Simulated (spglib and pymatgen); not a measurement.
CrInBr₃: monoclinic, a = 4.2959 Å, b = 15.1551 Å, c = 9.5324 Å, α = 90.00°, β = 96.14°, γ = 90.00°.

Compute d for (233) and (2 -1 3) and their interplanar angle.

d(233) = 1.601 Å, d(2 -1 3) = 1.677 Å, angle between normals 24.8°; both lie in the zone [3 0 -2].

Compute d for (-1 0 3) and (301) and their interplanar angle.

d(-1 0 3) = 2.681 Å, d(301) = 1.386 Å, angle between normals 114.1°; both lie in the zone [010].

Compute d for (-1 3 -2) and (3 -2 2) and their interplanar angle.

d(-1 3 -2) = 2.590 Å, d(3 -2 2) = 1.305 Å, angle between normals 150.0°; both lie in the zone [2 -4 -7].

Coordinates from mp-28532 of the Materials Project (computed, not measured). (spglib and pymatgen; tolerance 0.01 Å.)
